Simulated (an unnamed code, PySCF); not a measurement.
Si(H)2(vinyl)2 (C₄H₈Si), SMILES C=C[SiH2]C=C. Atoms are numbered in the order given.

```xyz
13

Si     0.1097    -0.3308     0.5591
C     -1.5686    -0.1553    -0.2588
C     -2.6249     0.4293     0.3231
C      1.4365     0.5628    -0.4196
C      2.5008    -0.0450    -0.9619
H     -0.0038     0.2363     1.9373
H      0.5096    -1.7685     0.6438
H     -1.6907    -0.5426    -1.2800
H     -3.5926     0.5265    -0.1828
H     -2.5708     0.8388     1.3386
H      1.3293     1.6463    -0.5687
H      3.2567     0.5016    -1.5378
H      2.6668    -1.1231    -0.8533
```

Geometry: B3LYP-D3(BJ)/def2-SVP. One conformer was computed; it need not be the lowest.

Two levels are set side by side: PBE-D3(BJ)/def2-SVP (unnamed code) and B3LYP-D3(BJ)/def2-SVP (unnamed code). Each level has its own optimised geometry; the coordinates shown are those of the second. Frequencies come from the Hessian of PySCF at each geometry. Differences are taken from unrounded values.

```csv
quantity,B3LYP-D3(BJ),PBE-D3(BJ),PBE-D3(BJ) minus B3LYP-D3(BJ)
mean bond length (Å),1.334,1.342,0.009
bond Si1–C2 (Å),1.875,1.881,0.006
bond Si1–C4 (Å),1.875,1.881,0.006
bond C2–C3 (Å),1.340,1.348,0.008
bond C4–C5 (Å),1.340,1.348,0.008
bond Si1–H6 (Å),1.495,1.508,0.014
bond Si1–H7 (Å),1.495,1.508,0.014
bond C2–H8 (Å),1.099,1.107,0.008
bond C3–H9 (Å),1.096,1.104,0.008
bond C3–H10 (Å),1.096,1.104,0.008
bond C4–H11 (Å),1.099,1.107,0.008
bond C5–H12 (Å),1.096,1.104,0.008
bond C5–H13 (Å),1.096,1.104,0.008
highest harmonic wavenumber (cm⁻¹),3200,3138,-62
mean harmonic wavenumber (cm⁻¹),1350,1312,-38
zero-point energy (kcal/mol),63.69,61.87,-1.81
```

GGA bonds tend to be longer and softer than those of functionals with exact exchange. Differences between two approximate levels are no errors against the true value.
